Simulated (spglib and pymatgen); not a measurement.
```cif
data_Ca2Mn4O12Pr2
_chemical_formula_sum 'Ca2 Pr2 Mn4 O12'
_space_group_name_H-M_alt 'Pmn21'
_space_group_IT_number 31
_space_group_name_Hall 'P 2ac -2'
_cell_length_a 7.72145
_cell_length_b 5.50014
_cell_length_c 5.45383
_cell_angle_alpha 90.000
_cell_angle_beta 90.000
_cell_angle_gamma 90.000
loop_
_space_group_symop_operation_xyz
  'x, y, z'
  '-x+1/2, -y, z+1/2'
  '-x, y, z'
  'x+1/2, -y, z+1/2'
loop_
_atom_site_label
_atom_site_type_symbol
_atom_site_symmetry_multiplicity
_atom_site_Wyckoff_symbol
_atom_site_fract_x
_atom_site_fract_y
_atom_site_fract_z
_atom_site_occupancy
Ca1 Ca 2 a 0.00000 0.20890 0.49011 1
Pr1 Pr 2 a 0.00000 0.71358 0.00896 1
Mn1 Mn 4 b 0.24960 0.24874 0.00032 1
O1 O 2 a 0.50000 0.23315 0.07227 1
O2 O 4 b 0.28905 0.03139 0.71897 1
O3 O 4 b 0.20829 0.46621 0.28409 1
O4 O 2 a 0.00000 0.26441 0.92190 1
```

**Question.** Which lines does a powder of this crystal give with Fe Kα radiation (λ = 1.93735 Å)?

**Answer.** Simulated powder pattern, Fe Kα, λ = 1.93735 Å (kinematic, ideal powder, no thermal factors, no anomalous dispersion; the 30 strongest lines at most, above 1 %, up to 2θ = 90°):

```json
[
 {"2θ (°)": "24.98", "d (Å)": "4.480", "I/Imax (%)": "24", "hkl": "(110)"},
 {"2θ (°)": "25.12", "d (Å)": "4.455", "I/Imax (%)": "25", "hkl": "(101)"},
 {"2θ (°)": "28.97", "d (Å)": "3.873", "I/Imax (%)": "2.2", "hkl": "(011)"},
 {"2θ (°)": "32.50", "d (Å)": "3.462", "I/Imax (%)": "5.1", "hkl": "(111)"},
 {"2θ (°)": "41.25", "d (Å)": "2.750", "I/Imax (%)": "23", "hkl": "(020)"},
 {"2θ (°)": "41.50", "d (Å)": "2.734", "I/Imax (%)": "100", "hkl": "(211)"},
 {"2θ (°)": "41.61", "d (Å)": "2.727", "I/Imax (%)": "24", "hkl": "(002)"},
 {"2θ (°)": "43.91", "d (Å)": "2.591", "I/Imax (%)": "3.1", "hkl": "(120)"},
 {"2θ (°)": "48.91", "d (Å)": "2.340", "I/Imax (%)": "8.0", "hkl": "(121)"},
 {"2θ (°)": "49.10", "d (Å)": "2.331", "I/Imax (%)": "4.5", "hkl": "(310)"},
 {"2θ (°)": "49.15", "d (Å)": "2.329", "I/Imax (%)": "11", "hkl": "(112)"},
 {"2θ (°)": "49.19", "d (Å)": "2.328", "I/Imax (%)": "5.6", "hkl": "(301)"},
 {"2θ (°)": "51.25", "d (Å)": "2.240", "I/Imax (%)": "7.4", "hkl": "(220)"},
 {"2θ (°)": "51.56", "d (Å)": "2.227", "I/Imax (%)": "8.0", "hkl": "(202)"},
 {"2θ (°)": "53.73", "d (Å)": "2.144", "I/Imax (%)": "2.1", "hkl": "(311)"},
 {"2θ (°)": "60.03", "d (Å)": "1.936", "I/Imax (%)": "30", "hkl": "(022)"},
 {"2θ (°)": "60.24", "d (Å)": "1.930", "I/Imax (%)": "16", "hkl": "(400)"},
 {"2θ (°)": "62.06", "d (Å)": "1.879", "I/Imax (%)": "2.0", "hkl": "(320)"},
 {"2θ (°)": "62.09", "d (Å)": "1.878", "I/Imax (%)": "3.3", "hkl": "(122)"},
 {"2θ (°)": "66.08", "d (Å)": "1.777", "I/Imax (%)": "3.6", "hkl": "(321)"},
 {"2θ (°)": "66.28", "d (Å)": "1.772", "I/Imax (%)": "4.5", "hkl": "(312)"},
 {"2θ (°)": "66.38", "d (Å)": "1.770", "I/Imax (%)": "1.9", "hkl": "(103)"},
 {"2θ (°)": "69.69", "d (Å)": "1.695", "I/Imax (%)": "5.5", "hkl": "(131)"},
 {"2θ (°)": "75.36", "d (Å)": "1.585", "I/Imax (%)": "14", "hkl": "(231)"},
 {"2θ (°)": "75.63", "d (Å)": "1.580", "I/Imax (%)": "9.9", "hkl": "(420)"},
 {"2θ (°)": "75.86", "d (Å)": "1.576", "I/Imax (%)": "22", "hkl": "(213)"},
 {"2θ (°)": "75.88", "d (Å)": "1.576", "I/Imax (%)": "10", "hkl": "(402)"},
 {"2θ (°)": "81.23", "d (Å)": "1.488", "I/Imax (%)": "1.9", "hkl": "(123)"},
 {"2θ (°)": "84.53", "d (Å)": "1.440", "I/Imax (%)": "2.9", "hkl": "(331)"},
 {"2θ (°)": "89.57", "d (Å)": "1.375", "I/Imax (%)": "3.4", "hkl": "(040)"}
]
```

Coordinates from mp-40630 of the Materials Project (computed, not measured). By spglib and pymatgen, symprec 0.01 Å.
